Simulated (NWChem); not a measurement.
```
                 SMILES    formula  geometry optimised at
-  --------------------  ---------  ---------------------
A        [F][AlH][SiH3]    AlSiH4F          PBE0/def2-SVP
B  C([C@@H]([SiH3])F)Cl  C2H6ClFSi          PBE0/def2-SVP
C              C=CB(C)N     C3H8BN    PBE-D3(BJ)/def2-SVP
D      F/C=C(/[SiH3])Cl  C2H4ClFSi          PBE0/def2-SVP
```

### Question
Rank by dipole moment, lowest first, as NWChem gives it at KT2/6-31G*. Flexible species stand in one conformer each, which need not be the lowest.

### Answer
A (1.15 D), C (1.41 D), D (1.85 D), B (2.41 D)
